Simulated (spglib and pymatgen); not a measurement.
Space group P2₁/c (No. 14); a = 6.6690 Å, b = 7.2205 Å, c = 8.2998 Å, α = γ = 90.00°, β = 125.65°

```tsv
atom	site	symmetry	x	y	z
Pr	4e	1	0.1778	0.8454	0.2778
V	4e	1	0.3141	0.3355	0.1996
O	4e	1	0.1759	0.5038	0.2522
O	4e	1	0.1120	0.1530	0.1119
O	4e	1	0.3471	0.3955	0.0177
O	4e	1	0.6135	0.2805	0.3853
```

With the formal charges Pr +3, V +5, O -2, give the electrostatic site potentials and the Ewald energy per formula unit.

Ewald energy -280.30 eV per PrVO4 (-27045 kJ/mol). Potentials: Pr (4e) -30.20 V, V (4e) -53.79 V, O (4e at 0.176, 0.504, 0.252) 25.49 V, O (4e at 0.112, 0.153, 0.112) 24.16 V, O (4e at 0.347, 0.395, 0.018) 25.68 V, O (4e at 0.613, 0.280, 0.385) 25.20 V (zero of potential: the cell average). This is the point-charge term alone, without repulsion, polarisation or covalency.

Structure: Materials Project mp-1191389, relaxed with DFT. By spglib and pymatgen, symprec 0.01 Å.
